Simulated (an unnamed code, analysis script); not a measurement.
# YCo5: where the moment collapses, part 2 of 2

How do the moments of YCo5 answer to compression and expansion?

unnamed code; PBE, PAW set soft_1.

So far, largest spin moment in the atom's sphere (μB): step 2 (two spin channels first) 1.61; step 4 (factor 0.82, typed moments) 1.10; step 5 (factor 0.82, starting moments cut to 30 %) 1.10; step 6 (factor 0.94, starting moments cut to 30 %) 1.53.

**7. Factor 1, no spin**

Level of this step: unnamed-code DFT without spin polarisation; PBE, PAW set soft_1; PAW set soft_1 (unnamed code).

input.yaml reads:

```yaml
crystal:
  lattice:
    - [4.942, 0.0, 0.0]
    - [-2.471, 4.27989755, 0.0]
    - [0.0, 0.0, 3.976]
  atoms:
    - { symbol: "Y", position: [0.0, 0.0, 0.0] }
    - { symbol: Co, position: [0.3333333333, 0.6666666667, 0.0] }
    - { symbol: Co, position: [0.6666666667, 0.3333333333, 0.0] }
    - { symbol: Co, position: [0.5, 0.0, 0.5] }
    - { symbol: Co, position: [0.5, 0.5, 0.5] }
    - { symbol: Co, position: [0.0, 0.5, 0.5] }
kpoints:
  mp_grid: { grid: [10, 10, 10] }
hamiltonian:
  xc: pbe
  pseudopotentials: { kind: paw, paw: { folder: soft_1 } }
scf:
  occupations: { method: fermi_dirac, width: 0.05 }
  max_iter: 120
  convergence: { dr2_threshold: 1.0e-08 }
basis:
  ecutwfc: 420.0
output:
  stress: true
```

Run with:

```console
$ dft run input.yaml --threads 1 --pin off --max-ram 2560MiB --backend cpu --events-out ev --progress --plain --runs-dir out
```

Numbers of over 12 decimals in the logs are rounded to 6 here.

Output:

```text
[...]
Crystal: 6 atoms, lattice volume = 84.097 Å³
Basis set: ecut = 420 eV, 1675 PW (Γ)
Bands: 58, of which v1, the nominal top of the filled ones, is band 48 counted from 1 (47 counted from 0)
Symmetry: 24 space group operations
[...]
k-points: 84 of 1000
[...]
SCF iter   1: F=—  HF=-29479.696895 eV  |F-HF|=—  |Δ(HF+E_count)|=         —  Δρ=9.58e-2  dr2=6.99e0  ethr=3.10e-3  ⟨swp⟩=4.8  Hψ=14163  notcnv=0
[...]
SCF iter  14: F=-29479.331444 eV  HF=-29479.331444 eV  |F-HF|=2.92e-9  |Δ(HF+E_count)|=   3.43e-9  Δρ=2.34e-6  dr2=3.17e-9  ethr=1.04e-11  ⟨swp⟩=4.0  Hψ=17231  notcnv=0
SCF 1 converged in 14 iterations: F = -29479.331444 eV  dr2 = 3.17e-9
[...]
SCF converged after 14 iterations
Free energy (F): -29479.331444 eV
[...]
Internal energy: -29479.199985 eV  (E = F + TS)
E sigma→0 (E₀):  -29479.265715 eV
Entropy (-TS):   -0.131459 eV (-21.910 meV/atom)
Fermi energy:    15.299102 eV
[...]
--- Stress (GPa, compression-positive) ---
       -8.136914       0.000000       0.000000
        0.000000      -8.136914       0.000000
        0.000000       0.000000     -11.150936
  P = ⅓ Tr σ = -9.1416 GPa (-91.416 kbar)
```

Run time: 60 s. Hardware: 1 thread of Intel Xeon at 2.50GHz (Skylake/Cascade Lake), shared host; peak memory 0.57 GiB.

This is the reference without moments at this size.

**8. Factor 1.06, no spin**

input.yaml: that of step 7 with these lines changed.

```diff
@@ -2,5 +2,5 @@
   lattice:
-    - [4.942, 0.0, 0.0]
-    - [-2.471, 4.27989755, 0.0]
-    - [0.0, 0.0, 3.976]
+    - [5.03892657, 0.0, 0.0]
+    - [-2.51946328, 4.36383842, 0.0]
+    - [0.0, 0.0, 4.05398058]
   atoms:
```

Output:

```text
[...]
Crystal: 6 atoms, lattice volume = 89.143 Å³
Basis set: ecut = 420 eV, 1723 PW (Γ)
Bands: 58, of which v1, the nominal top of the filled ones, is band 48 counted from 1 (47 counted from 0)
Symmetry: 24 space group operations
[...]
k-points: 84 of 1000
[...]
SCF converged after 14 iterations
Free energy (F): -29478.932387 eV
[...]
Internal energy: -29478.789390 eV  (E = F + TS)
E sigma→0 (E₀):  -29478.860888 eV
Entropy (-TS):   -0.142997 eV (-23.833 meV/atom)
Fermi energy:    14.236813 eV
[...]
--- Stress (GPa, compression-positive) ---
      -14.630668      -0.000000       0.000000
       -0.000000     -14.630668       0.000000
        0.000000       0.000000     -18.154010
  P = ⅓ Tr σ = -15.8051 GPa (-158.051 kbar)
```

The job ended after 59 s (1 thread; peak memory 0.58 GiB).

This is the reference without moments at this size.

**9. Factor 1.2, no spin**

input.yaml: that of step 8 with these lines changed.

```diff
@@ -2,5 +2,5 @@
   lattice:
-    - [5.03892657, 0.0, 0.0]
-    - [-2.51946328, 4.36383842, 0.0]
-    - [0.0, 0.0, 4.05398058]
+    - [5.25165865, 0.0, 0.0]
+    - [-2.62582932, 4.5480698, 0.0]
+    - [0.0, 0.0, 4.22513047]
   atoms:
```

Output:

```text
[...]
Crystal: 6 atoms, lattice volume = 100.917 Å³
Basis set: ecut = 420 eV, 1977 PW (Γ)
Bands: 58, of which v1, the nominal top of the filled ones, is band 48 counted from 1 (47 counted from 0)
Symmetry: 24 space group operations
[...]
k-points: 84 of 1000
[...]
SCF converged after 15 iterations
Free energy (F): -29477.407660 eV
[...]
Internal energy: -29477.237636 eV  (E = F + TS)
E sigma→0 (E₀):  -29477.322648 eV
Entropy (-TS):   -0.170024 eV (-28.337 meV/atom)
Fermi energy:    12.170589 eV
[...]
--- Stress (GPa, compression-positive) ---
      -23.141050      -0.000000      -0.000000
       -0.000000     -23.141050       0.000000
       -0.000000       0.000000     -26.987156
  P = ⅓ Tr σ = -24.4231 GPa (-244.231 kbar)
```

Elapsed: 71 s, on 1 thread; peak memory 0.6 GiB.

This is the reference without moments at this size.

21 more runs differ from these in the same keys alone and are tabled below.

**10. Other settings**

A test of how the program answers to a changed input.

input.yaml reads:

```yaml
crystal:
  lattice:
    - [4.62566338, 0.0, 0.0]
    - [-2.31283169, 4.005942, 0.0]
    - [0.0, 0.0, 3.72149689]
  atoms:
    - { symbol: "Y", position: [0.0, 0.0, 0.0] }
    - { symbol: Co, position: [0.3333333333, 0.6666666667, 0.0], spin: 2.0 }
    - { symbol: Co, position: [0.6666666667, 0.3333333333, 0.0], spin: 2.0 }
    - { symbol: Co, position: [0.5, 0.0, 0.5], spin: 2.0 }
    - { symbol: Co, position: [0.5, 0.5, 0.5], spin: 2.0 }
    - { symbol: Co, position: [0.0, 0.5, 0.5], spin: 2.0 }
magnetization:
  spin_polarized: true
  magnetic_field: [0, 0, 300]
kpoints:
  mp_grid: { grid: [10, 10, 10] }
hamiltonian:
  xc: pbe
  pseudopotentials: { kind: paw, paw: { folder: soft_1 } }
scf:
  occupations: { method: fermi_dirac, width: 0.05 }
  max_iter: 80
  convergence: { dr2_threshold: 1.0e-08 }
  lower_state_search: "off"
basis:
  ecutwfc: 420.0
output:
  stress: true
```

Run with:

```console
$ dft run input.yaml --threads 2 --pin off --max-ram 5120MiB --backend cpu --events-out ev --progress --plain --runs-dir out
```

Output:

```text
Error: inconsistent input (magnetization.magnetic_field, magnetization.spin_polarized): is a list, and a spin_polarized run has one axis for its moments and the field — type the one component along it in T, or set noncollinear: true in place of spin_polarized: true
```

Elapsed: 0.07 s, on 2 threads; peak memory 0.038 GiB.

The run ended with an error.

The program's message: “Error: inconsistent input (magnetization.magnetic_field, magnetization.spin_polarized): is a list, and a spin_polarized run has one axis for its moments and the field — type the one component along it …”

The change that led to it: magnetization = {"magnetic_field": [0, 0, 300]}.

**11. The curves**

```tsv
factor	E typed (meV/atom)	E small	E no spin	largest moment, typed (μB)	small	state, typed	state, small
0.82	245.1	245.1	266.9	1.10	1.10	ferromagnetic	ferromagnetic
0.88	87.9	87.9	147.4	1.45	1.45	ferromagnetic	ferromagnetic
0.94	12.9	12.9	112.4	1.53	1.53	ferromagnetic	ferromagnetic
0.97	0.0	0.0	118.5	1.57	1.57	ferromagnetic	ferromagnetic
1	0.1	0.1	137.0	1.60	1.60	ferromagnetic	ferromagnetic
1.03	11.4	11.4	165.8	1.63	1.63	ferromagnetic	ferromagnetic
1.06	31.9	31.9	203.5	1.66	1.66	ferromagnetic	ferromagnetic
1.12	95.4	95.4	299.4	1.72	1.72	ferromagnetic	ferromagnetic
1.2	213.7	213.7	457.6	1.78	1.78	ferromagnetic	ferromagnetic
```

**12. Outcome**

| Item | Value |
| --- | --- |
| lowest run | factor 0.97, typed moments |
| largest moment, typed start | 1.10 μB at 0.82 to 1.78 μB at 1.2 |
| gain by magnetism | 21.8 to 243.9 meV/atom |

**Reading.** From a factor of 0.82 to 1.2 the largest moment goes from 1.1 to 1.78 μB. The moment grows with the cell, as narrower bands favour. Site moments are taken in spheres that grow with the cell. Both magnetic starts, which share one pattern of signs, end on one state at every size; other orders were not tried. Without spin the lowest energy lies at 0.94, under the magnetic state's 0.97: moments expand the cell. The cell's shape and the atoms were not relaxed. The 27 scaled-cell runs took 71 min of wall time, added up.

[Logs and program files are shortened in this print: banners, set-up blocks, solver, clock and traceback lines can be left out without a mark of their own.]

[Logs are printed without paths, hosts, clocks, repeated set-up lines and the standing remarks that a program may print on its own settings, such as how far it seeks lower states.]

[Hosts, paths, dates, database ids (printed as entryN), source tags and the programs' standing remarks are cut or masked in the printed files.]

[Where the input sets lower_state_search to off, the program did not look for lower states, so one may exist.]
